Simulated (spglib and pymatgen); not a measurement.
Simulated powder pattern, Cu Kα, λ = 1.54184 Å (kinematic, ideal powder, no thermal factors, no anomalous dispersion; the 14 strongest lines at most, above 1 %, up to 2θ = 90°):

```tsv
2θ (°)	I/Imax (%)
14.38	64
14.61	31
29.47	83
29.68	100
30.08	50
32.56	30
33.17	45
35.97	92
36.87	97
41.95	50
42.36	63
42.59	58
49.26	31
61.63	31
```

Pick the candidate that matches the pattern.
A. TlBiSe2, R-3m, hexagonal axes (No. 166), a = b = 4.2823 Å, c = 22.7549 Å, α = β = 90.00°, γ = 120.00°
B. PdSeO4, C2/c (No. 15), a = 8.0589 Å, b = 5.6510 Å, c = 8.0069 Å, α = γ = 90.00°, β = 95.75°
C. Bi2Pd3Se2, C2/m (No. 12), a = 11.8848 Å, b = 8.5341 Å, c = 8.4965 Å, α = γ = 90.00°, β = 133.55°
D. BiPdSe, P2₁3 (No. 198), a = b = c = 6.4957 Å, α = β = γ = 90.00°

C, Bi2Pd3Se2, C2/m (No. 12), a = 11.8848 Å, b = 8.5341 Å, c = 8.4965 Å, α = γ = 90.00°, β = 133.55°

Other candidates: PdSeO4, DFT-relaxed, Materials Project mp-561490; BiPdSe, DFT-relaxed, Materials Project mp-1095370; TlBiSe2, DFT-relaxed, Materials Project mp-29662.

Coordinates from mp-1103697 of the Materials Project (computed, not measured). Worked out with spglib and pymatgen to 0.01 Å.
